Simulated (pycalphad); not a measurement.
All values are pycalphad results on the COST 507 light-alloy database (1999) (1 atm), not direct measurements. These are 1990s assessments: newer ones move some temperatures and phases. Not assessed as a whole: an extrapolation from subsystems, which can miss ternary compounds. Kinetics are ignored, which matters at the lower temperatures.

## Mg-0.1139Li-1.417Al-0.7039Cu (wt.%): equilibrium cooling sequence

```csv
T (K),phases above,phases below
912.6,LIQUID,HCP_A3 + LIQUID
802.9,HCP_A3 + LIQUID,HCP_A3 + LAVES_C15
671.0,HCP_A3 + LAVES_C15,HCP_A3 + LAVES_C15 + LAVES_C36
667.3,HCP_A3 + LAVES_C15 + LAVES_C36,HCP_A3 + LAVES_C36
516.7,HCP_A3 + LAVES_C36,HCP_A3 + LAVES_C36 + QPHASE
486.9,HCP_A3 + LAVES_C36 + QPHASE,HCP_A3 + QPHASE
415.6,HCP_A3 + QPHASE,ALLI + HCP_A3 + QPHASE
```

Changes were sought between steps of 25 K, so a narrower field can be missed.

Database names, with the compositions (at.%) that they take in these runs: LAVES_C15: Cu 38-40 Mg 33 Al 26-29; LAVES_C36: Al 33-36 Cu 31-34 Mg 33; QPHASE: Al 44 Mg 38 Cu 19; ALLI: Li 50 Al 50. HCP_A3 is hcp.
